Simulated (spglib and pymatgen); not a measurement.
Space group P2₁/m (No. 11); a = 5.653 Å, b = 9.298 Å, c = 8.337 Å, α = γ = 90.00°, β = 97.52°

| atom | site | symmetry | x | y | z |
|---|---|---|---|---|---|
| Na | 4f | 1 | 0.4054 | 0.0761 | 0.3108 |
| Na | 4f | 1 | 0.1797 | 0.0725 | 0.8841 |
| Na | 2e | m | 0.0668 | 0.7500 | 0.4822 |
| Ga | 2e | m | 0.3097 | 0.7500 | 0.0936 |
| Ge | 2e | m | 0.4618 | 0.2500 | 0.6451 |
| Ge | 2e | m | 0.9317 | 0.2500 | 0.1615 |

Decompose the zone-centre vibrations into irreducible representations and say which are IR or Raman active.

Point group 2/m, 16 atoms in the primitive cell, 48 modes. Γ = 14Ag + 10Bg + 10Au + 14Bu. Acoustic: Au + 2Bu. IR active: 9Au + 12Bu. Raman active: 14Ag + 10Bg. Silent: none. (Labels as in phonopy's character tables, standard setting.)

Structure: Materials Project mp-1189202, relaxed with DFT. By spglib and pymatgen, symprec 0.01 Å.
